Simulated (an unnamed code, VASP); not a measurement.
## Al2TeO2: VASP beside the unnamed code

Aim: how closely do two programs agree when they are given the same cell, functional and k mesh? The cell is invented: As first built, before any earlier steps moved the atoms or strained the cell (in the runner's words): Te for S, Al for Y in the Y2SO2 structure of space group P-3m1. It may not be a known or stable phase. The two relaxations start from unlike cells of this crystal (the structure described is the unnamed code's start), so only their ends are compared.

Program: the unnamed code. Level of theory: plane waves, with VASP 6.6.1 beside it; PBE. Results are calculated unless marked as measured.

## 1. Starting point

It takes space group P-3m1 (No. 164, trigonal). Conventional cell: a = 3.334 Å, b = 3.334 Å, c = 5.801 Å, α = 90.00°, β = 90.00°, γ = 120.00°. Nearest to Al lie 4 O at 1.99 to 2.01 Å and 3 Te at 2.53 Å. Nearest to Te lie 6 Al at 2.53 Å. Nearest to O lie 4 Al at 1.99 to 2.01 Å. It derives from Y2SO2. As first built, before any earlier steps moved the atoms or strained the cell (in the runner's words): Te for S, Al for Y in the Y2SO2 structure of space group P-3m1. Farther neighbours and most contacts between anions are not listed.

## 2. The unnamed code: relaxation of cell and atoms, PBE

The unnamed code runs on its default PAW (the set named soft_2) files.

The relaxed volume is the usual yardstick between codes: in a stiff, nearly cubic crystal its relative difference is about their pressure difference at one cell divided by the bulk modulus.

input.yaml reads:

```yaml
crystal:
  lattice:
    - [3.3337902559, 0.0, 0.0]
    - [-1.666895128, 2.8871470525, 0.0]
    - [0.0, 0.0, 5.8007167155]
  atoms:
    - { symbol: Al, position: [0.6666666667, 0.3333333333, 0.71722436] }
    - { symbol: Al, position: [0.3333333333, 0.6666666667, 0.28277564] }
    - { symbol: Te, position: [0.0, 0.0, 0.0] }
    - { symbol: O, position: [0.3333333333, 0.6666666667, 0.62951527] }
    - { symbol: O, position: [0.6666666667, 0.3333333333, 0.37048473] }
kpoints:
  mp_grid: { grid: [8, 8, 4] }
scf:
  occupations: { method: gaussian, width: 0.03 }
hamiltonian:
  xc: pbe
output:
  forces: true
  stress: true
relax:
  f_tol: 0.02
  max_steps: 60
  cell: {}
```

Launch:

```console
$ dft run input.yaml --threads 2 --pin off --max-ram 4096MiB --backend cpu --events-out ev --progress --plain --runs-dir out
```

Numbers of over 12 decimals in the logs are rounded to 6 here.

The log of the run:

```text
Engine: dft, aarch64-unknown-linux-gnu
Pseudopotentials: kind: paw
Pseudopotential: Al, paw, valence charge 3, recommended cutoff 420 eV (normal), Al.paw
Pseudopotential: Te, paw, valence charge 16, recommended cutoff 420 eV (normal), Te.paw
Pseudopotential: O, paw, valence charge 6, recommended cutoff 420 eV (normal), O.paw
Functional definition: PBE
  parameter kappa = 0.804
  parameter beta = 0.066725
  exchange = pbe_x(kappa = kappa, mu = beta*pi^2/3)
  correlation = pbe_c(beta = beta)
Crystal: 5 atoms, lattice volume = 55.833 Å³
Basis set: ecut = 420 eV, 1135 PW (Γ), exchange–correlation on 48×48×80 points (8 copies of the dense FFT grid, shifted against one another)
Bands: 22, of which v1, the nominal top of the filled ones, is band 17 counted from 1 (16 counted from 0)
Symmetry: 12 space group operations
Space group: P-3m1 (ITA 164), of the structure as read, at distance tolerance 3.8e-5 Å
k-points: 35 of 256
Non-local potential: Al, projectors of the file, l = 0: 2, l = 1: 2, l = 2: 1
Non-local potential: Te, projectors of the file, l = 0: 2, l = 1: 2, l = 2: 2, l = 3: 2
Non-local potential: O, projectors of the file, l = 0: 2, l = 1: 2, l = 2: 1
PAW form: soft (Blöchl's): semilocal exchange-correlation on the pseudo side does not see the compensation charge
PAW one-centre angular grid: Al, 110 points (default); XC on 64 Gauss nodes
PAW one-centre angular grid: Te, 590 points (default); XC on 64 Gauss nodes
PAW one-centre angular grid: O, 110 points (default); XC on 64 Gauss nodes
Initial density: superposition of atomic densities (neutral atoms: chi_scale 0, normalization atom), corrected by the library's trained network
Initial wavefunctions: pseudopotential atomic-orbital guess
Functional: x = pbe(κ = 0.804, μ = 0.219515), c = pbe(β = 0.066725)
SCF iter   1: F=—  HF=-9190.418705 eV  |F-HF|=—  |Δ(HF+E_count)|=         —  Δρ=5.90e-3  dr2=1.83e-2  ethr=1.77e-3  ⟨swp⟩=6.7  Hψ=4242  notcnv=0
preconditioner: auto → Resta (q_TF=auto, 2.512 Å⁻¹)  ε∞=4.4  [insulator: Δε(μ)=0.082 eV  Ē_g=13.224 eV  σ=0.030 eV  W_gap=0.67  n_scr=22 (ndim 8)  ℏωp=24.3 eV  f_vac=0.003  D(μ)=0.81/eV (n_scr^D=2)  ε∞_Penn≈4.4]
SCF iter   2: F=—  HF=-9190.415062 eV  |F-HF|=—  |Δ(HF+E_count)|=   3.64e-3  Δρ=3.22e-3  dr2=4.92e-3  ethr=5.37e-5  ⟨swp⟩=2.3  Hψ=1252  notcnv=0  defer=29
SCF iter   3: F=—  HF=-9190.414190 eV  |F-HF|=—  |Δ(HF+E_count)|=   8.72e-4  Δρ=9.86e-4  dr2=6.37e-4  ethr=1.45e-5  ⟨swp⟩=2.0  Hψ=1216  notcnv=0  defer=29
SCF iter   4: F=—  HF=-9190.414035 eV  |F-HF|=—  |Δ(HF+E_count)|=   1.55e-4  Δρ=3.14e-4  dr2=4.44e-5  ethr=1.87e-6  ⟨swp⟩=2.1  Hψ=1096  notcnv=0  defer=29
SCF iter   5: F=—  HF=-9190.414219 eV  |F-HF|=—  |Δ(HF+E_count)|=   1.84e-4  Δρ=1.42e-4  dr2=1.26e-5  ethr=1.31e-7  ⟨swp⟩=2.0  Hψ=1333  notcnv=0  defer=29
SCF iter   6: F=—  HF=-9190.414217 eV  |F-HF|=—  |Δ(HF+E_count)|=   1.36e-6  Δρ=4.35e-5  dr2=9.04e-7  ethr=3.72e-8  ⟨swp⟩=2.1  Hψ=1016  notcnv=0  defer=29
SCF iter   7: F=-9190.414217 eV  HF=-9190.414217 eV  |F-HF|=5.91e-8  |Δ(HF+E_count)|=   5.51e-8  Δρ=7.45e-6  dr2=3.45e-8  ethr=2.94e-10  ⟨swp⟩=3.0  Hψ=3187  notcnv=0
SCF 1 converged in 7 iterations: F = -9190.414217 eV  dr2 = 3.45e-8
  greatest PAW one-centre occupation: 0.998 electrons in one spin orbital (limit 2), on the Te atom at site 2 (counted from 0), in its partial waves of l = 2
relax step   1: F+E_penalty+E_count = -9190.41421728 eV  Δ(F+E_penalty+E_count) = +0.000e0 eV  max|allowed force component| = 4.419e0 eV/Å  Δτ_max = 0.0000 Å  P = +38.675 GPa  Ω = 55.833 Å³  (7 SCF iters, dr2 threshold 1.00e-7 eV, accepted)
[...]
relax step  12: F+E_penalty+E_count = -9192.76172781 eV  Δ(F+E_penalty+E_count) = -3.334e-3 eV  max|allowed force component| = 8.854e-3 eV/Å  Δτ_max = 0.0000 Å  P = +0.010 GPa  Ω = 68.542 Å³  stress off target by 8.87e-2 GPa  SCF on the basis re-selected at this cell (its energy is not comparable with the rows above)  (6 SCF iters)
[...]
relax step  13: F+E_penalty+E_count = -9192.76179591 eV  Δ(F+E_penalty+E_count) = -6.810e-5 eV  max|allowed force component| = 3.726e-3 eV/Å  Δτ_max = 0.0004 Å  P = +0.063 GPa  Ω = 68.500 Å³  energy of the carried Pulay correction = +8.137e-5 eV  (5 SCF iters, dr2 threshold 1.97e-8 eV, rejected (line search))
[...]
relax step  14: F+E_penalty+E_count = -9192.76171948 eV  Δ(F+E_penalty+E_count) = +8.332e-6 eV  max|allowed force component| = 1.389e-3 eV/Å  Δτ_max = 0.0004 Å  P = -0.007 GPa  Ω = 68.551 Å³  energy of the carried Pulay correction = -2.827e-5 eV  (7 SCF iters, accepted)
[...]
relax step  15: F+E_penalty+E_count = -9192.76168969 eV  Δ(F+E_penalty+E_count) = +2.979e-5 eV  max|allowed force component| = 1.378e-3 eV/Å  Δτ_max = 0.0000 Å  P = -0.007 GPa  Ω = 68.551 Å³  stress off target by 1.16e-2 GPa  SCF on the basis re-selected at this cell (its energy is not comparable with the rows above)  (5 SCF iters)
basis re-selected at this cell: Δ(F+E_penalty+E_count) = +2.979e-5 eV, ΔP = +0.000 GPa vs the last step (what re-selecting the basis moved, of the pressure what is left beyond the Pulay correction that the steps carried, after the strain that the cell walked since its last selection, with what the two solves' SCF thresholds leave and, on support functions, any second-order correction that the steps lacked; it is no m [...]
SCF converged after 5 iterations
Free energy (F): -9192.761690 eV
Harris-Foulkes:  -9192.761690 eV  (|F-HF|=1.27e-11)
Internal energy: -9192.761383 eV  (E = F + TS)
E sigma→0 (E₀):  -9192.761537 eV
Entropy (-TS):   -0.000306 eV (-0.061 meV/atom)
Fermi energy:    11.462391 eV
--- Per-component energies (eV) ---
  E_band       = -190.517940
  E_kinetic    = 585.654639
  E_local      = -1865.643340  (includes V_loc(G=0)·N_el)
  E_nonlocal   = -196.786311
  E_hartree    = 1049.880032
  E_xc         = -354.724530
  E_vxc        = -355.239296  (∫ρ·V_xc dr)
  E_paw        = -5912.563830  (= ΣΔE_a)
  E_vpaw       = -458.268337  (= ΣTr[D̂ρ^β])
  E_aug_tail   = 0.004661  (compensation charges beyond the density's cutoff)
  E_ewald      = -2498.582704
  E_smearing   = -0.000306  (= −TS)
  E_closure    = -0.000000  (closes the sum)
  Σ components = -9192.761690   (vs F -9192.761690, Δ=0.00e0)
--- Forces (eV/Å), atoms counted from 1 ---
  atom   1  Al    -0.00000000     0.00000000     0.00058083
  atom   2  Al     0.00000000     0.00000000    -0.00058083
  atom   3  Te    -0.00000000    -0.00000000     0.00000000
  atom   4  O      0.00000000     0.00000000     0.00137808
  atom   5  O     -0.00000000     0.00000000    -0.00137808
  max |Σ_I F_I| component: 1.85e-17 eV/Å
--- Stress (GPa, compression-positive) ---
       -0.011611      -0.000000       0.000000
       -0.000000      -0.011611       0.000000
        0.000000       0.000000       0.003539
  P = ⅓ Tr σ = -0.0066 GPa (-0.066 kbar)
--- Relaxed structure (12 steps of the walk, 11 accepted, 3 SCFs on fresh bases) ---
  F+E_penalty+E_count = -9192.76168969 eV   max|allowed force component| = 1.378e-3 eV/Å   (the final SCF, on the basis selected at the relaxed cell)
  cell:  # Å, volume = 68.5509 Å³
    - [3.453753, 2.990631866881369e-11, -2.2202918340213467e-17]
    - [-1.726876, 2.991038, 4.440583668042694e-17]
    - [-3.863255623923016e-17, 6.691355023127061e-17, 6.635898]
  atoms:
    - { symbol: Al, position: [0.666667, 0.333333, 0.677913] }
    - { symbol: Al, position: [0.333333, 0.666667, 0.322087] }
    - { symbol: Te, position: [0, 0, -1.121449874897451e-19] }
    - { symbol: O, position: [0.333333, 0.666667, 0.615210] }
    - { symbol: O, position: [0.666667, 0.333333, 0.384790] }
```

It took 15 s on 2 threads of Arm Neoverse V2, shared host; peak memory 0.36 GiB.

The column dr2 measures how far the density is from self-consistency, as an energy; F and HF (Harris–Foulkes) agree once it is small.

## 3. VASP: relaxation of cell and atoms, PBE

Its own start cell and the same functional, mesh and smearing now go to VASP, with its own data sets.

Lines of VASP's logs that name or quote its potential files are left out.

INCAR reads:

```
SYSTEM = Al2TeO2
PREC = Accurate
ENCUT = 600
EDIFF = 1E-07
NELM = 120
ISMEAR = 0
SIGMA = 0.03
LREAL = .FALSE.
ALGO = Normal
GGA = PE
NBANDS = 18
LORBIT = 11
LWAVE = .FALSE.
LCHARG = .FALSE.
ISIF = 3
IBRION = 2
NSW = 80
EDIFFG = -0.005
LASPH = .TRUE.
GGA_COMPAT = .FALSE.
NELMIN = 4
KPAR = 2
```

POSCAR reads:

```
Al2TeO2
1.0
    3.4521771019      0.0000000000      0.0000000000
   -1.7260885510      2.9896732535      0.0000000000
    0.0000000000      0.0000000000      6.6360920945
Al Te O
2 1 2
Direct
    0.6666666089      0.3333332179      0.6780286560
    0.3333333911      0.6666667821      0.3219711716
    0.0000000000      0.0000000000      0.0000000000
    0.3333333911      0.6666667821      0.6153242734
    0.6666666089      0.3333332179      0.3846757266
```

KPOINTS reads:

```
Automatic mesh
0
Gamma
8 8 4
0 0 0
```

PAW data sets: Al, Te and O (PBE family, release 64).

Launch:

```console
$ mpirun -np 2 vasp_std
```

The log of the run:

```text
[banner, memory and clock lines left out]
running    2 mpi-ranks, on    1 nodes
 distrk:  each k-point on    1 cores,    2 groups
 distr:  one band on    1 cores,    1 groups

 POSCAR found type information on POSCAR AlTeO
 POSCAR found :  3 types and       5 ions
 LDA part: xc-table for (Slater+PW92), standard interpolation
 POSCAR, INCAR and KPOINTS ok, starting setup
 FFT: planning ... GRIDC
 FFT: planning ... GRID_SOFT
 FFT: planning ... GRID
 WAVECAR not read
 entering main loop
       N       E                     dE             d eps       ncg     rms          rms(c)
DAV:   1     0.113203872989E+03    0.11320E+03   -0.12171E+04  1260   0.131E+03
DAV:   2    -0.234792875004E+02   -0.13668E+03   -0.13406E+03  1618   0.238E+02
DAV:   3    -0.318203366927E+02   -0.83410E+01   -0.83103E+01  1570   0.634E+01
DAV:   4    -0.318834461494E+02   -0.63109E-01   -0.63087E-01  1666   0.619E+00
DAV:   5    -0.318840023493E+02   -0.55620E-03   -0.55616E-03  1594   0.572E-01    0.124E+01
DAV:   6    -0.285729235649E+02    0.33111E+01   -0.15361E+01  1428   0.292E+01    0.553E+00
DAV:   7    -0.285381088594E+02    0.34815E-01   -0.83672E-01  1334   0.667E+00    0.370E+00
DAV:   8    -0.285144009414E+02    0.23708E-01   -0.12492E-01  1578   0.272E+00    0.168E+00
DAV:   9    -0.285110363643E+02    0.33646E-02   -0.22395E-02  1564   0.114E+00    0.299E-01
DAV:  10    -0.285111640010E+02   -0.12764E-03   -0.21741E-03  1420   0.322E-01    0.113E-01
DAV:  11    -0.285113464260E+02   -0.18243E-03   -0.40255E-04  1370   0.137E-01    0.417E-02
DAV:  12    -0.285113531705E+02   -0.67445E-05   -0.14373E-04  1622   0.823E-02    0.279E-02
DAV:  13    -0.285113448282E+02    0.83423E-05   -0.56815E-05  1528   0.556E-02    0.928E-03
DAV:  14    -0.285113446559E+02    0.17230E-06   -0.41005E-06  1372   0.152E-02    0.479E-03
DAV:  15    -0.285113447544E+02   -0.98465E-07   -0.48750E-07  1460   0.462E-03
   1 F= -.28511345E+02 E0= -.28511199E+02  d E =-.285113E+02
[...]
2 F= -.28511355E+02 E0= -.28511210E+02  d E =-.102922E-04
[...]
3 F= -.28511356E+02 E0= -.28511210E+02  d E =-.108847E-04
 curvature:  -0.40 expect dE=-0.343E-05 dE for cont linesearch -0.255E-07
 trial: gam= 0.34487 g(F)=  0.102E-05 g(S)=  0.760E-05 ort =-0.136E-05 (trialstep = 0.959E+00)
 search vector abs. value=  0.111E-04
 bond charge predicted
       N       E                     dE             d eps       ncg     rms          rms(c)
DAV:   1    -0.285113652901E+02   -0.95780E-05   -0.56909E-04  1308   0.183E-01    0.164E-02
DAV:   2    -0.285113619090E+02    0.33811E-05   -0.94755E-06  1460   0.231E-02    0.919E-03
DAV:   3    -0.285113599735E+02    0.19355E-05   -0.27682E-06  1534   0.122E-02    0.119E-03
DAV:   4    -0.285113599329E+02    0.40673E-07   -0.29792E-07  1340   0.378E-03
   4 F= -.28511360E+02 E0= -.28511215E+02  d E =-.429373E-05
 trial-energy change:   -0.000004  1 .order   -0.000005   -0.000008   -0.000001
 step:   1.1622(harm=  1.1622)  dis= 0.00016  next Energy=   -28.511360 (dE=-0.474E-05)
 reached required accuracy - stopping structural energy minimisation
```

From OUTCAR (step 3):

```text
ion  position               nearest neighbor table
   1  0.667  0.333  0.678-   5 1.95   4 2.04   4 2.04   4 2.04   3 2.92   3 2.92   3 2.92   2 3.09
                             2 3.09   2 3.09
   2  0.333  0.667  0.322-   4 1.95   5 2.04   5 2.04   5 2.04   3 2.92   3 2.92   3 2.92   1 3.09
                             1 3.09   1 3.09
   3  0.000  0.000  0.000-   2 2.92   2 2.92   2 2.92   1 2.92   1 2.92   1 2.92
   4  0.333  0.667  0.615-   2 1.95   1 2.04   1 2.04   1 2.04
   5  0.667  0.333  0.385-   1 1.95   2 2.04   2 2.04   2 2.04

  LATTYP: Found a hexagonal cell.
 ALAT       =     3.4521771019
 C/A-ratio  =     1.9222919041

 Subroutine GETGRP returns: Found 12 space group operations
 (whereof 12 operations were pure point group operations)

The static configuration has the point symmetry D_3d.

 Found     35 irreducible k-points:

   k-points           NKPTS =     35   k-points in BZ     NKDIM =     35   number of bands    NBANDS=     18

   dimension x,y,z NGX =    28 NGY =   28 NGZ =   54
   dimension x,y,z NGXF=    56 NGYF=   56 NGZF=  108

   ENCUT  =  600.0 eV  44.10 Ry    6.64 a.u.   6.89  6.89 13.25*2*pi/ulx,y,z

   NELECT =      24.0000    total number of electrons

 k-points in reciprocal lattice and weights: Automatic mesh
   0.00000000  0.00000000  0.00000000       0.004
   0.12500000  0.00000000  0.00000000       0.023
   0.25000000  0.00000000  0.00000000       0.023
   0.37500000  0.00000000  0.00000000       0.023
   0.50000000  0.00000000  0.00000000       0.012
   0.12500000  0.12500000  0.00000000       0.023
   0.25000000  0.12500000  0.00000000       0.047
   0.37500000  0.12500000  0.00000000       0.047
   0.25000000  0.25000000  0.00000000       0.023
[...]
0.25000000  0.25000000  0.50000000       0.023
   0.37500000  0.25000000  0.50000000       0.023

 average (electrostatic) potential at core
       1 -73.0416       2 -73.0416       3 -85.2687       4 -68.0170       5 -68.0170

 E-fermi :   9.4472

 k-point     1 :       0.0000    0.0000    0.0000
  band No.  band energies     occupation
    ...
      7       2.5811      2.00000
      8       4.0131      2.00000
      9       4.0131      2.00000
     10       6.0475      2.00000
     11       8.2877      2.00000
     12      10.5374      0.00000
     13      10.5374      0.00000
     14      13.0581      0.00000
     15      14.6517      0.00000
     16      15.1141      0.00000
    ...

 k-point     2 :       0.1250    0.0000    0.0000
  band No.  band energies     occupation
    ...
      8       3.8530      2.00000
      9       4.0452      2.00000
     10       5.9780      2.00000
     11       8.5798      2.00000
     12       9.2392      2.00000
     13      10.1409      0.00000
     14      12.8244      0.00000
     15      13.6185      0.00000
     16      14.6602      0.00000
     17      14.8429      0.00000
    ...

 k-point     3 :       0.2500    0.0000    0.0000
  band No.  band energies     occupation
    ...
      8       3.8490      2.00000
      9       4.0716      2.00000
     10       5.7373      2.00000
     11       6.5144      2.00000
     12       9.3772      1.99904
     13      10.2768      0.00000
     14      10.9698      0.00000
     15      13.8133      0.00000
     16      14.1957      0.00000
     17      14.9646      0.00000
    ...

  Total        0.0011557      0.0011557      0.0052180     -0.0000000     -0.0000000      0.0000000
  in kB        0.0270495      0.0270495      0.1221242     -0.0000000     -0.0000000      0.0000000
  external PRESSURE =       0.0587411 kB  Pullay stress =       0.0000000 kB

  energy-cutoff  :      600.00
  volume of cell :       68.46
      direct lattice vectors                 reciprocal lattice vectors
     3.450807597  0.000000000 -0.000000000     0.289787237  0.167308729  0.000000000
    -1.725403798  2.988487227  0.000000000    -0.000000000  0.334617458  0.000000000
    -0.000000000 -0.000000000  6.638002637     0.000000000 -0.000000000  0.150647726

 POSITION                                       TOTAL-FORCE (eV/Angst)
 -----------------------------------------------------------------------------------
      1.72540      0.99616      4.50086         0.000000     -0.000000      0.000792
      0.00000      1.99233      2.13714         0.000000      0.000000     -0.000792
      3.45081      0.00000     -0.00000         0.000000     -0.000000      0.000000
      0.00000      1.99233      4.08447        -0.000000      0.000000     -0.000239
      1.72540      0.99616      2.55353        -0.000000     -0.000000      0.000239
 -----------------------------------------------------------------------------------
    total drift:                               -0.000000      0.000000     -0.000061

  FREE ENERGIE OF THE ION-ELECTRON SYSTEM (eV)
  ---------------------------------------------------
  free  energy   TOTEN  =       -28.5113599329 eV

  energy  without entropy=      -28.5110702017  energy(sigma->0) =      -28.51121507

 reached required accuracy - stopping structural energy minimisation

 total charge
# of ion       s       p       d       tot
------------------------------------------
    1        0.326   0.307   0.000   0.633
    2        0.326   0.307   0.000   0.633
    3        1.387   2.046   0.056   3.489
    4        1.561   3.514   0.000   5.075
    5        1.561   3.514   0.000   5.075
--------------------------------------------------
tot          5.161   9.688   0.056  14.906

[... 3 further parts left out ...]
```

CONTCAR:

```
Al2TeO2
   1.00000000000000
     3.4508075968724961    0.0000000000000229   -0.0000000000000000
    -1.7254037984862083    2.9884872271355221    0.0000000000000000
    -0.0000000000000000   -0.0000000000000000    6.6380026371939653
  Al              Te              O
     2     1     2
Direct
     0.6666666089000017    0.3333332178999981    0.6780447338609906
     0.3333333910999983    0.6666667821000019    0.3219550937390092
     1.0000000000000000    0.0000000000000000    0.0000000000000000
     0.3333333910999983    0.6666667821000019    0.6153161490362936
     0.6666666089000017    0.3333332178999981    0.3846838509637064
```

The run keeps the 12 symmetry operations of its start, so it cannot find a distortion of lower symmetry.

## 4. Comparison

Known differences besides the potentials themselves: the data sets hold 34 valence electrons in the unnamed code (on its default PAW (the set named soft_2) files) and 24 in VASP; the cutoff is 420 eV in the unnamed code and 600 eV in VASP; the unnamed code adds a Pulay correction to the stress that steers its cell, VASP none. Total energies have different zeros and are not compared.

Compared:

```tsv
quantity	unnamed code	VASP	difference
volume (Å³)	68.55	68.46	+0.14 %
edge a after relaxation, in the typed setting (Å)	3.454	3.451	+0.09 %
edge c after relaxation, in the typed setting (Å)	6.636	6.638	-0.03 %
```

## 5. Summary of results

```
difference in volume (relaxation of cell and atoms, PBE) : 0.14 %
```

The difference in volume is 0.14 % (relaxation of cell and atoms, PBE), within the 1.2 % picked in this series as the mark of a large difference, as far as the stopping tolerances let one tell. The data sets hold unlike numbers of valence electrons (34 in the unnamed code and 24 in VASP), so part of the differences may come from the potentials. How closely two codes agree says nothing of how well the functional describes the real material.

[Lines on the potential files, build, host, timing and source positions are cut from VASP's logs without a mark.]

[Logs are printed without paths, hosts, clocks, repeated set-up lines and the standing remarks that a program may print on its own settings, such as how far it seeks lower states.]

[Hosts, paths, dates, database ids (printed as entryN), source tags and the programs' standing remarks are cut or masked in the printed files.]

[VASP runs that did not converge can be left out without a line of their own.]
